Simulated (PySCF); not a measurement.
# A small calculation by hand: chemical shift, span and skew from a shielding tensor

disilanyl(trifluoro)silane (F3H5Si3), SMILES [SiH2]([SiH3])[Si](F)(F)F. Atoms are numbered in the order given.

```xyz
11

Si    -2.6363     0.2092     0.3533
Si    -0.7792    -1.1841     0.0188
Si     1.1096     0.1532    -0.1321
F      0.9803     1.1946    -1.3514
F      2.4774    -0.6603    -0.3569
F      1.3014     1.0285     1.2039
H     -2.4384     0.9834     1.6145
H     -2.7479     1.1507    -0.8000
H     -3.8775    -0.6147     0.4553
H     -0.5870    -2.1240     1.1642
H     -0.8978    -1.9580    -1.2538
```
Charge 0, spin multiplicity 1.

Geometry: PBE0-D3(BJ)/def2-SVP. One conformer was computed; it need not be the lowest.

GIAO shieldings from PBE0/pcSseg-1 in PySCF, non-relativistic, no solvent. The symmetric part of the tensor of F4 has the principal values 225.0, 262.7, 386.5 ppm. The same nucleus in CFCl3 has σ = 167.2 ppm at this level (PySCF, at its B3LYP-D3(BJ)/def2-TZVP geometry).

Problem. Work out the isotropic shielding, the ¹⁹F shift against CFCl3, the span and the skew.

Solution. 
σ(iso) = (σ11 + σ22 + σ33)/3 = 291.4 ppm. δ = σ(ref) − σ(iso) = 167.2 − (291.4) = -124.2 ppm.
Span Ω = σ33 − σ11 = 161.5 ppm. Skew κ = 3(σ(iso) − σ22)/Ω = 0.53. Tumbling in solution averages the tensor to δ; in a static solid the shielding alone would spread this spin-1/2 line over Ω.
